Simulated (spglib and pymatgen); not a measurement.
**KTi$_{5}$Se$_{8}$: a form to analyse**

This cell was written in a non-standard basis with a shifted origin.

```
KTi5Se8
1.0
   11.75647     1.82956    -8.84627
    9.50288     1.82956     0.00000
   19.00576     0.00000     0.00000
K Se Ti
1 8 5
Cartesian
 22.99654   1.72125  -4.46047
 10.41200   1.72125  -4.43410
 16.57532   1.72125  -4.48683
 25.13537   1.72125  -7.36381
 20.85771   1.72125  -1.55712
 12.57283   1.72125  -7.26040
 27.17860   1.72125  -1.43610
 14.41449   1.72125  -1.66053
 18.81448   1.72125  -7.48483
 12.36687   1.72125  -0.03733
 30.70608   3.55081  -8.79894
 24.78988   1.72125  -0.12199
 27.31020   1.72125  -5.77918
 18.68288   1.72125  -3.14175
```

Task: Find the space group, the conventional cell and the occupied Wyckoff positions.

Result: Monoclinic, point group 2/m, Pearson symbol mS28; the primitive cell holds 14 atoms. Sites, in one of the equivalent choices of origin:

Space group C2/m (No. 12); a = 19.006 Å, b = 3.659 Å, c = 9.129 Å, α = 90.00°, β = 104.29°, γ = 90.00°

```tsv
atom	site	symmetry	x	y	z
K	2d	2/m	0.0000	0.5000	0.5000
Ti	2a	2/m	0.0000	0.0000	0.0000
Ti	4i	m	0.3475	0.0000	0.0096
Ti	4i	m	0.2907	0.0000	0.6491
Se	4i	m	0.0736	0.5000	0.1718
Se	4i	m	0.0860	0.0000	0.8165
Se	4i	m	0.1618	0.0000	0.4970
Se	4i	m	0.2394	0.0000	0.1581
```

Structure: Materials Project mp-976257, relaxed with DFT. By spglib and pymatgen, symprec 0.01 Å.
